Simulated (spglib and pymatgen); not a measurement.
Simulated powder pattern, Fe Kα, λ = 1.93735 Å (kinematic, ideal powder, no thermal factors, no anomalous dispersion; the 14 strongest lines at most, above 1 %, up to 2θ = 90°):

```
2θ (°)  I/Imax (%)
------  ----------
25.55          6.4
42.33           26
50.09          100
52.49           41
61.40          5.2
67.61          1.5
77.41           10
83.10           35
```

### Question
To which candidate does the pattern belong?
A) WSe2, P6₃/mmc (No. 194), a = b = 3.3199 Å, c = 13.7372 Å, α = β = 90.00°, γ = 120.00°
B) HfW2, Fd-3m, origin choice 1 (No. 227), a = b = c = 7.5888 Å, α = β = γ = 90.00°
C) HfS2, P-3m1 (No. 164), a = b = 3.6397 Å, c = 6.0556 Å, α = β = 90.00°, γ = 120.00°
D) WS2, P6₃/mmc (No. 194), a = b = 3.1842 Å, c = 12.9783 Å, α = β = 90.00°, γ = 120.00°

### Answer
B, HfW2, Fd-3m, origin choice 1 (No. 227), a = b = c = 7.5888 Å, α = β = γ = 90.00°

Other candidates: WS2, DFT-relaxed, Materials Project mp-224; WSe2, DFT-relaxed, Materials Project mp-1821; HfS2, DFT-relaxed, Materials Project mp-985829.

The structure is the DFT-relaxed one (GGA, GGA+U or r2SCAN) of Materials Project entry mp-1400. Worked out with spglib and pymatgen to 0.01 Å.
